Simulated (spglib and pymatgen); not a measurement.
**Ba2Dy(CuO2)4: one structure**

```
CELL_PARAMETERS angstrom
      1.94876   -13.74137     0.00000
      1.94876    13.74137     0.00000
      0.00000     0.00000     3.88625
ATOMIC_POSITIONS crystal
  Ba 0.63564 0.36436 0.50000
  Ba 0.36436 0.63564 0.50000
  Dy 0.50000 0.50000 0.50000
  Cu 0.06124 0.93876 0.00000
  Cu 0.93876 0.06124 0.00000
  Cu 0.21263 0.78737 0.00000
  Cu 0.78737 0.21263 0.00000
  O  0.71846 0.28154 0.00000
  O  0.28154 0.71846 0.00000
  O  0.55187 0.44813 0.00000
  O  0.44813 0.55187 0.00000
  O  0.05204 0.94796 0.50000
  O  0.94796 0.05204 0.50000
  O  0.14533 0.85467 0.00000
  O  0.85467 0.14533 0.00000
```

**Question.** Compute the reciprocal basis b1, b2, b3 (a_i·b_j = 2π δ_ij).

**Answer.** rows in 1/Å:
```
 1.6121  -0.2286   0.0000
 1.6121   0.2286   0.0000
 0.0000   0.0000   1.6168
```

Zone volume 1.192 Å⁻³.

**Question.** Reduce the Γ-centred 10×10×10 Monkhorst–Pack mesh by symmetry and time reversal: how many points are left?

**Answer.** 186 of 1000.

The structure is the DFT-relaxed one (GGA, GGA+U or r2SCAN) of Materials Project entry mp-6691. Analysis: spglib and pymatgen, 0.01 Å.
